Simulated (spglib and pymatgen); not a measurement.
Space group I4/mcm (No. 140); a = 8.0580 Å, b = 8.0580 Å, c = 23.0281 Å, α = 90.00°, β = 90.00°, γ = 90.00°

```tsv
atom	site	symmetry	x	y	z
La	8f	4..	0.0000	0.0000	0.1004
La	16l	..m	0.3380	0.1620	0.1808
Co	4d	m.mm	0.0000	0.5000	0.0000
Co	16k	m..	0.0648	0.2143	0.0000
Co	16l	..m	0.3235	0.1765	0.0560
Co	16l	..m	0.1133	0.3867	0.0884
Sn	4a	422	0.0000	0.0000	0.2500
```

**Question.** Do the factor-group analysis of the Γ-point phonons.

**Answer.** Point group 4/mmm, 40 atoms in the primitive cell, 120 modes. Γ = 9A1g + 7A2g + 5B1g + 8B2g + 14Eg + 5A1u + 10A2u + 8B1u + 4B2u + 18Eu. Acoustic: A2u + Eu. IR active: 9A2u + 17Eu. Raman active: 9A1g + 5B1g + 8B2g + 14Eg. Silent: 7A2g + 5A1u + 8B1u + 4B2u. (Labels as in phonopy's character tables, standard setting.)

**Question.** State what symmetry allows for the dielectric, piezoelectric and elastic tensors.

**Answer.** 
```
Item                                                                                   Result
------------------------  -------------------------------------------------------------------
Point group                                                                             4/mmm
Centre of inversion                                                                       yes
Chiral (Sohncke) group                                                                     no
Spontaneous polarisation                                                            forbidden
Dielectric tensor                                       2 independent; non-zero ε11, ε22, ε33
Piezoelectric tensor                                                                 all zero
Elastic tensor            6 independent; non-zero C11, C12, C13, C22, C23, C33, C44, C55, C66
```

(Cartesian frame: a along x, b in the xy plane; Voigt indices.)

Structure: Materials Project mp-1199127, relaxed with DFT. Worked out with spglib and pymatgen to 0.01 Å.
